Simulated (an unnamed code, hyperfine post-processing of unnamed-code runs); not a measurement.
# KLiMnPCO7: working out a paramagnetic 31P shift

A spin-polarised calculation (DFT, PBEsol+U, plane-wave PAW, default files (PAW set soft_2), collinear spin, scalar-relativistic; the unnamed code) with all Mn moments parallel (S = 2 each) puts a spin density ρ↑ − ρ↓ of 0.4028 e/Å³, counted along the moments, at one P nucleus (4 Mn through links of 133 to 140° (4)). Take g = 2, spin-only moments and Θ = 0 K (a pure Curie law); γ/2π of 31P is 17.2515 MHz/T.

**Task.** Find the contact field, the hyperfine constant and the contact shift at 320 K and 400 K, supposing that the crystal is a paramagnet with these local moments at both.

1. A spin density ρ_s carries a moment density μB ρ_s, and the contact field is B_c = (2μ₀/3) μB ρ_s. For 1 e/Å³ that is 7.769 T, so B_c = 3.129 T.

2. With H = A S·I summed over the ions, A = γB_c/(2πS) = 17.2515 × 3.129 / 2 = 27.0 MHz.

3. In a field B0 the paramagnet reaches only a fraction of saturation, M/M_sat = g μB (S + 1) B0 / [3 k_B (T − Θ)]. At 320 K this is 4.1982e-03 per tesla, or 4.91 % at 11.7 T.

4. The shift is that fraction of B_c over B0, so B0 drops out: δ = 3.129 × 4.1982e-03 × 10⁶ = 13100 ppm at 320 K.

5. At 400 K it scales by (320 − Θ)/(400 − Θ) = 0.800, to 10500 ppm.

6. The sign says that the spin at the nucleus is parallel to the Mn moments, as where half-filled orbitals delocalise onto the site. Over this level and the 2 others of the session's ladder with the same moment and an open gap (any hybrids aside), the field runs from 3.07 to 3.38 T. Orbital and pseudocontact parts are not included.

Measured cost of this study's runs, whether or not they are used above (unnamed code, KLiMnPCO7, 24 atoms), all on 4 threads of Arm Neoverse V1, shared host:

| run | level | k-mesh | cutoff | runs | wall time |
| --- | --- | --- | --- | --- | --- |
| relaxation of atoms and fields at the nuclei | PBEsol+U, spin-polarised | 4×3×2 | 420 eV | 1 | 2.8 min |
| SCF and fields at the nuclei | PBEsol+U, spin-polarised | 4×4×2 | 420 eV | 3 | 70 to 77 s each |
| SCF and fields at the nuclei | r2SCAN, spin-polarised | 4×4×2 | 500 eV | 1 | 2.1 min |

[Hosts, paths, dates, database ids (printed as entryN), source tags and the programs' standing remarks are cut or masked in the printed files.]
